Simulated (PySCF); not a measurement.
Gas-phase reaction: H3SiCCH + 2 C3H6 (cyclic) = ethylsilane + 2 C3H4 (propyne)

Computed with PySCF and rigid-rotor harmonic-oscillator thermochemistry at 1 bar. † marks an energy on the PBE0/def2-TZVP geometry and frequencies; other levels use their own. 6-31G* has spherical d functions here. All species are closed-shell singlets. B3LYP is the form with VWN-RPA correlation. The harmonic model lacks anharmonicity and excited electronic states, which grow with temperature; levels with a mode under 35 cm⁻¹ are left out. Internal rotation in ethylsilane is treated as a harmonic vibration of one conformer, which makes the entropy rough.

ΔH° and ΔS° at 298 K: B3LYP/6-31G* 0 kJ, 52 J/K; B3LYP/def2-TZVP† -16 kJ, 50 J/K; M06-2X/def2-TZVP† 15 kJ, 50 J/K.

Problem. With the heat capacities included, give log10 K (1 bar) at 500, 600, 1000, 1600, 2500 K from B3LYP/6-31G*, B3LYP/def2-TZVP†, M06-2X/def2-TZVP†.

Solution. 
```tsv
T (K)	B3LYP/6-31G*	B3LYP/def2-TZVP†	M06-2X/def2-TZVP†
500	2.8	4.3	1.2
600	2.9	4.1	1.5
1000	3.0	3.8	2.2
1600	3.2	3.6	2.6
2500	3.2	3.5	2.8
```
